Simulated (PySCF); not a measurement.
Gas-phase reaction: S₆ → 6 S

Method: PySCF energies plus ideal-gas RRHO corrections (1 bar). † marks an energy on the PBE0/def2-TZVP geometry and frequencies; other levels use their own. MP2 freezes the core. Open shells (unrestricted): S (multiplicity 3); the rest are closed-shell singlets. Spin-orbit splitting is ignored; it lowers the true energy and changes the entropy of S. B3LYP is the form with VWN-RPA correlation. MP2 isn't extrapolated to the basis-set limit.

```
level               ΔH°(298 K), kJ
------------------  --------------
B3LYP/def2-TZVP†               ___
M06-2X/def2-TZVP†             1582
MP2/def2-SVP†                 1224
MP2/def2-TZVPP†               1535
PBE/def2-SVP                  1617
PBE0/def2-SVP†                 ___
PBE0/def2-TZVP                 ___
LDA/def2-TZVP†                 ___
ωB97X-V/def2-TZVP†            1593
```

Question: Some entries are withheld; supply them.

Answer: 
- B3LYP/def2-TZVP†, ΔH°(298 K), kJ: 1480
- PBE0/def2-SVP†, ΔH°(298 K), kJ: 1470
- PBE0/def2-TZVP, ΔH°(298 K), kJ: 1593
- LDA/def2-TZVP†, ΔH°(298 K), kJ: 2103
